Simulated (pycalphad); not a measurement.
Computed with pycalphad from the COST 507 light-alloy database (1999), at 1 atm. No gas phase is included, though pure Al would boil below 2777 °C. These are 1990s assessments: newer ones move some temperatures and phases. Kinetics are ignored, which matters at the lower temperatures.

Problem. How does the equilibrium phase assembly of Al-96.42W (wt.%) change on cooling from 2777 °C to 277 °C?

Solution. 
```json
[
 {"T (°C)": "1652.5", "phases above": "BCC_A2 + LIQUID", "phases below": "AL2W + BCC_A2"},
 {"T (°C)": "1329.4", "phases above": "AL2W + BCC_A2", "phases below": "AL7W3 + BCC_A2"},
 {"T (°C)": "1306.9", "phases above": "AL7W3 + BCC_A2", "phases below": "AL77W23 + BCC_A2"},
 {"T (°C)": "1297.9", "phases above": "AL77W23 + BCC_A2", "phases below": "AL4W + BCC_A2"}
]
```
Changes were sought between steps of 100 K, so a narrower field can be missed. At the top of the range, 2777 °C, the alloy is not yet fully liquid: it holds BCC_A2 + LIQUID.

Database names, with the compositions (at.%) that they take in these runs: AL2W: Al 67 W 33; AL4W: Al 80 W 20. BCC_A2 is bcc.
